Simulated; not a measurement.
# Nanostructures of SiC (zinc blende, 3C): hybrid gap against semilocal gap

Plane waves, PAW; PBE and HSE06 on the PBE geometry and mesh.

Films, wires, ribbons, tubes and dots with vacuum; gaps on the k-mesh of each run; no spin-orbit coupling. 9 of 21 runs at hand, spread evenly through the series. Cells whose bonds changed on relaxing are not counted.

```
cut as                                                                                             PBE gap g (eV)  HSE06 gap (eV)   fit  residual
-------------------------------------------------------------------------------------------------  --------------  --------------  ----  --------
(110) film, 4 layers, bare                                                                                   0.83            1.56  1.61     -0.05
(110) film, 7 layers, monohydride                                                                            1.82            2.71  2.70      0.01
(110) film, 6 layers, monohydride                                                                            2.03            2.94  2.92      0.02
(110) film, 4 layers, monohydride                                                                            2.46            3.40  3.39      0.01
(110) film, 3 layers, monohydride                                                                            2.73            3.71  3.69      0.02
disc in (001) centred on a bond, 48 atoms under the ending, 0.99 nm across, dimers on {100} faces            3.17            4.20  4.17      0.03
[110] wire, round, centred on atom, 0.51 nm across                                                           3.81            4.88  4.87      0.01
[100] wire, round, centred on atom, 0.52 nm across                                                           5.05            6.18  6.22     -0.04
```

Least squares on these 8 rows with a + b·g gives a = 0.7070, b = 1.092; the standard error (residuals over rows less coefficients) is 0.033 eV.

One run of the series is withheld: [112] wire, round, centred on atom, 0.55 nm across, PBE gap g (eV) 4.58. What does the fit predict for it, and what does the run give?

The fit gives 5.71 eV; the run gives 5.67 eV. The fit is high by 0.04 eV, within twice its standard error.
